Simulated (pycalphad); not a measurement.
Computed with pycalphad from the COST 507 light-alloy database (1999), at 1 atm. The data set is of 1999 and partly superseded. Phase fractions are per mole of atoms. Kinetics are ignored, which matters at the lower temperatures.

Question: Give the equilibrium state of Mg-5.968Al-26.02Cu (wt.%) at 370 K.

Answer: hcp, fraction 0.724, with <0.01 Al, <0.01 Cu wt.%; LAVES_C15, fraction 0.276, with 15.0 Al, 65.6 Cu wt.%.

Question: Give the equilibrium state of Mg-5.968Al-26.02Cu (wt.%) at 350 K.

Answer: 
```
T = 350.00 K, P = 101325 Pa, N = 1 mol of atoms
G = -16609 J/mol, H = -3476 J/mol, S = 37.52 J/(mol K)  (SER reference)
chemical potentials (J/mol): Mg -11542, Al -35905, Cu -40814
phase             fraction      x(Mg)      x(Al)      x(Cu)
HCP_A3              0.7242     1.0000   6.53e-06   2.26e-08
LAVES_C15           0.2629     0.3333     0.2312     0.4354
LAVES_C36           0.0129     0.3333     0.2861     0.3806
```

Database names, with the compositions (at.%) that they take in these runs: LAVES_C15: Cu 43 Mg 33 Al 23; LAVES_C36: Cu 38 Mg 33 Al 29. HCP_A3 is hcp.
